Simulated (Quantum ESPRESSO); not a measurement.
Field gradients of Cs2KInCl6 from a PBE PAW density (pw.x of a modified build of Quantum ESPRESSO, JTH datasets) with the all-electron reconstruction of Petrilli and co-workers, 25 Ha, k-mesh 4×4×4 through Γ:

```
Cs2InKCl6
1.0
    0.00000     5.57812     5.57812
    5.57812     0.00000     5.57812
    5.57812     5.57812     0.00000
K Cs In Cl
1 2 1 6
Direct
  0.50000   0.50000   0.50000
  0.75000   0.75000   0.75000
  0.25000   0.25000   0.25000
  0.00000   0.00000   0.00000
  0.77143   0.22857   0.22857
  0.22857   0.77143   0.77143
  0.22857   0.77143   0.22857
  0.77143   0.22857   0.77143
  0.22857   0.22857   0.77143
  0.77143   0.77143   0.22857
```
Geometry: a computed entry of the Materials Project; it was not checked against measured cells. It is Cs2KInCl6 in Fm-3m; whether this form has been observed was not checked. Stability against distortions was not tested.

Vzz is the sum of three terms, each taken along its main axis: the smooth valence density, the ions (nucleus and frozen core) with the augmentation charges of all other spheres, and the all-electron minus smooth density in the atom's own sphere. The split hangs on the datasets.  Cores are frozen. Against all-electron runs on small test molecules, this scheme's |Vzz| missed by −3 to −9 % on Cl.

```csv
site,smooth valence density,ions and other spheres,own sphere,Vzz (a.u.)
"Cl (atoms 5, 6, 7, 8, 9, 10)",-0.130,0.217,(withheld),(withheld)
```

What belongs in the gaps?


- Cl (atoms 5, 6, 7, 8, 9, 10), own sphere: 1.106
- Cl (atoms 5, 6, 7, 8, 9, 10), Vzz (a.u.): 1.194
